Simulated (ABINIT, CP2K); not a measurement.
A CP2K input for a self-consistent single point of TaTi (P1, 2 atoms in the cell) (DFT PBEsol, GPW, DZVP-MOLOPT-SR-GTH basis, GTH-PBE potentials (GTH_POTENTIALS)):

```
&GLOBAL
  PROJECT scf
  RUN_TYPE ENERGY_FORCE
  PRINT_LEVEL LOW
&END GLOBAL
&FORCE_EVAL
  METHOD Quickstep
  STRESS_TENSOR ANALYTICAL
  &DFT
    BASIS_SET_FILE_NAME BASIS_MOLOPT
    POTENTIAL_FILE_NAME GTH_POTENTIALS
    &QS
      METHOD GPW
      EPS_DEFAULT 1E-11
    &END QS
    &MGRID
      CUTOFF 600
      REL_CUTOFF 40
      NGRIDS 5
    &END MGRID
    &SCF
      SCF_GUESS ATOMIC
      EPS_SCF 1E-7
      MAX_SCF 100
      ADDED_MOS 5
      &DIAGONALIZATION
        ALGORITHM STANDARD
      &END DIAGONALIZATION
      &MIXING
        METHOD BROYDEN_MIXING
        ALPHA 0.3
        NBUFFER 12
      &END MIXING
      &SMEAR ON
        METHOD GAUSSIAN
        SIGMA [eV] 0.2
      &END SMEAR
    &END SCF
    &KPOINTS
      SCHEME MACDONALD 8 8 5 0.0625 0.0625 0
    &END KPOINTS
    &XC
      &XC_FUNCTIONAL
        &PBE
          PARAMETRIZATION PBESOL
        &END PBE
      &END XC_FUNCTIONAL
    &END XC
    &PRINT
      &MO
        EIGENVALUES T
        OCCUPATION_NUMBERS T
        NDIGITS 8
        FILENAME mo
        &EACH
          QS_SCF 0
        &END EACH
        ADD_LAST NUMERIC
      &END MO
      &MULLIKEN OFF
      &END MULLIKEN
    &END PRINT
  &END DFT
  &SUBSYS
    &CELL
      A 2.81864600 0.00000000 0.00000000
      B -0.92675800 2.66193200 0.00000000
      C 0.00000000 0.00000000 4.68413000
      PERIODIC XYZ
    &END CELL
    &COORD
      SCALED
      Ti       0.49206300     0.48269100     0.49932500
      Ta       0.00793700     0.01730900     0.00067500
    &END COORD
    &KIND Ti
      BASIS_SET DZVP-MOLOPT-SR-GTH
      POTENTIAL GTH-PBE-q12
    &END KIND
    &KIND Ta
      BASIS_SET DZVP-MOLOPT-SR-GTH
      POTENTIAL GTH-PBE-q13
    &END KIND
  &END SUBSYS
  &PRINT
    &FORCES ON
    &END FORCES
    &STRESS_TENSOR ON
    &END STRESS_TENSOR
  &END PRINT
&END FORCE_EVAL
```

Question: Write the same calculation as an input for ABINIT.

Answer: One input that does it (others would too):

```
# TaTi, PseudoDojo nc-sr-04 PBEsol standard
pp_dirpath "./"
pseudos "Ti.upf, Ta.upf"
acell 2.8186457813 2.8186457813 4.6841300000 Angstrom
rprim
         0.5793118847   -0.8151059687    0.0000000000
         0.5793118847    0.8151059687    0.0000000000
         0.0000000000    0.0000000000    1.0000000000
natom 2
ntypat 2
znucl 22 73
typat 1 2
xcart
         1.5916514377   -0.0215321231    2.3389032122
         0.0412235623    0.0215321231    0.0031617878
      Angstrom
ecut 42
occopt 7
tsmear 0.00734986
nband 18
kptopt 1
ngkpt 8 8 5
nshiftk 1
shiftk 0 0 0
nstep 100
tolvrs 1.0e-10
prtwf 0
prtden 0
enunit 1
```

Basis, cutoffs, solver keys and any potentials are the target program's own. This input uses DFT, PBEsol, plane waves, norm-conserving pseudopotentials (PseudoDojo nc-sr-04 PBEsol standard).

The starting cell comes from a database of computed structures (which also holds hypothetical and non-ambient phases and stackings), without a prior relaxation at this level. Its atoms were displaced at random from the sites of space group no. 65.
